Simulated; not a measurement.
# Short convergence ladders for CsI (Pm-3m, 2 atoms in the cell)

```
CsI
1.0
    4.55629     0.00000     0.00000
    0.00000     4.55629     0.00000
    0.00000     0.00000     4.55629
Cs I
1 1
Direct
  0.00000   0.00000   0.00000
  0.50000   0.50000   0.50000
```

Base method: PBEsol, default PAW files made with PBE (plane waves).

Base settings: basis.ecutwfc = 420 eV; kpoints.mp_grid.grid = 6 6 6; hamiltonian.xc = pbesol; hamiltonian.pseudopotentials = {kind: paw} (the program's default PAW files); scf.occupations.method = fermi_dirac; scf.occupations.width = 0.01 eV.

Core times come from one kind of shared machine, to one figure; runs under 30 s give none.

**Zone-centre phonons against the mesh**

In this ladder: scf.occupations.method = fixed; scf.occupations.width = default; phonons.method = dfpt; phonons.dielectric = true; phonons.rigid_motions = translations.

Frequencies are those of the unrelaxed cell, without the LO-TO term of polar crystals.

| kpoints.mp_grid.grid | highest zone-centre frequency (cm⁻¹) |
|---|---|
| 2 2 2 | 35.0 |
| 3 3 3 | 51.5 |
| 4 4 4 | 52.3 |
| 5 5 5 | 52.5 |
| 7 7 7 | 52.6 |
| 9 9 9 | 52.6 |
| 11 11 11 | 52.6 |
| 13 13 13 | 52.6 |

Coarsest kpoints.mp_grid.grid that holds the highest zone-centre frequency within 2 cm⁻¹ of the last step, with all finer ones: 3 3 3; the step before is off by 18 cm⁻¹.

**The q mesh of the phonons**

In this ladder: scf.occupations.method = fixed; scf.occupations.width = default; phonons.method = dfpt; phonons.dielectric = true; phonons.rigid_motions = translations.

Thermal sums run over frequencies interpolated from this q mesh.

| phonons.qmesh | zero-point energy (meV/atom) | vibrational free energy at 300 K (meV/atom) | core time / last (rough) |
|---|---|---|---|
| 1 1 1 | 7.95 | -128.13 | 0.2 |
| 2 2 2 | 8.54 | -120.56 | 0.5 |
| 3 3 3 | 8.57 | -120.13 | 1 |

Coarsest phonons.qmesh that holds the zero-point energy within 0.2 meV/atom of the last step, with all finer ones: 2 2 2; the step before is off by 0.62 meV/atom.

Coarsest phonons.qmesh that holds the vibrational free energy at 300 K within 2 meV/atom of the last step, with all finer ones: 2 2 2; the step before is off by 8.0 meV/atom.

On the base run: the starting cell has typed, rounded lattice constants, without a prior relaxation at this level. Its lattice was rescaled by up to half a per cent.

Keys are those of the program.
